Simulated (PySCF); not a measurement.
Gas-phase reaction: 2 SiHF2 + SiH4 = c-Si3H6 + 2 F2

Method: PySCF energies plus ideal-gas RRHO corrections (1 bar). † marks an energy on the PBE0/def2-TZVP geometry and frequencies; other levels use their own. Open shells (unrestricted): SiHF2 (multiplicity 2); the rest are closed-shell singlets. SiHF2, c-Si3H6: computed as isolated molecules; such fragments, hydroxides, amides, oligomers or adducts are transient or little studied in the gas. The harmonic model lacks anharmonicity and excited electronic states, which grow with temperature; levels with a mode under 35 cm⁻¹ are left out.

ΔH° and ΔS° at 298 K: HF/def2-TZVP† 1636 kJ, -37 J/K; M06-2X/def2-TZVP† 1460 kJ, -37 J/K; PBE/def2-SVP 1217 kJ, -37 J/K; PBE/def2-TZVP† 1291 kJ, -37 J/K; r2SCAN/def2-TZVP† 1387 kJ, -37 J/K.

Task: With the heat capacities included, give log10 K (1 bar) at 600, 1000, 1600, 1800, 2000 K from HF/def2-TZVP†, M06-2X/def2-TZVP†, PBE/def2-SVP, PBE/def2-TZVP†, r2SCAN/def2-TZVP†.

Result: 
```csv
T (K),HF/def2-TZVP†,M06-2X/def2-TZVP†,PBE/def2-SVP,PBE/def2-TZVP†,r2SCAN/def2-TZVP†
600,-144.1,-128.9,-107.6,-114.1,-122.5
1000,-86.9,-77.7,-65.0,-68.9,-73.9
1600,-54.6,-48.9,-40.9,-43.3,-46.5
1800,-48.6,-43.5,-36.4,-38.6,-41.4
2000,-43.8,-39.2,-32.8,-34.8,-37.3
```
